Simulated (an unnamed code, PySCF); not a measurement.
Constitutional and geometric isomers with formula C3H8O. Gas-phase values, no solvent. One relaxed conformer stands for each flexible species; it need not be the lowest. Strings in code marks are SMILES.

Quantity: electronic energy of isomers of C3H8O relative to `CC(C)O` (C–C–O–H torsion 53°), in kJ/mol.

Level 1: frozen-core CCSD(T)/cc-pVTZ // PBE0-D3(BJ)/def2-TZVP (unnamed code)
Level 2: PBE-D3(BJ)/def2-TZVP // PBE0-D3(BJ)/def2-TZVP (PySCF)
Level 3: M06-2X/6-31G* // PBE0-D3(BJ)/def2-TZVP (PySCF)
Level 4: HF/cc-pVTZ // PBE0-D3(BJ)/def2-TZVP (unnamed code)

| species | level 2 | level 3 | level 4 |
|---|---|---|---|
| `CCCO` (C–C–C–O torsion -180°, C–C–O–H torsion 180°) | 15.78 | 16.72 | 12.13 |
| `CCOC` (C–C–O–C torsion 72°) | 51.7 | 32.82 | 48.3 |

Question: What does level 1 give for each?

Answer: 
- `CCCO` (C–C–C–O torsion -180°, C–C–O–H torsion 180°): 16.35
- `CCOC` (C–C–O–C torsion 72°): 56.7
